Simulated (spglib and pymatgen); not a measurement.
# Er(ZnP)3 in P6₃/mmc

Space group P6₃/mmc (No. 194); a = b = 3.955 Å, c = 19.709 Å, α = β = 90.00°, γ = 120.00°

```tsv
atom	site	symmetry	x	y	z
Er	2a	-3m.	0.0000	0.0000	0.0000
Zn	2d	-6m2	0.6667	0.3333	0.2500
Zn	4f	3m.	0.3333	0.6667	0.1283
P	4f	3m.	0.6667	0.3333	0.0833
P	2c	-6m2	0.3333	0.6667	0.2500
```

Question: What layers does a cut along (100) meet, and what is the surface unit cell?

Answer: Surface mesh 3.955 Å × 19.709 Å, angle 90.0°, area 77.95 Å². The stacking repeats (up to a lateral shift) every 3.425 Å. Layers (atoms within 0.1 Å grouped), per mesh:

```
layer  height (Å)   atoms  gap to next (Å)
-----  ----------  ------  ---------------
1            0.00     Er2             1.14
2            1.14  P3 Zn3             1.14
3            2.28  P3 Zn3             1.14
```

Coordinates from mp-1212805 of the Materials Project (computed, not measured). (spglib and pymatgen; tolerance 0.01 Å.)
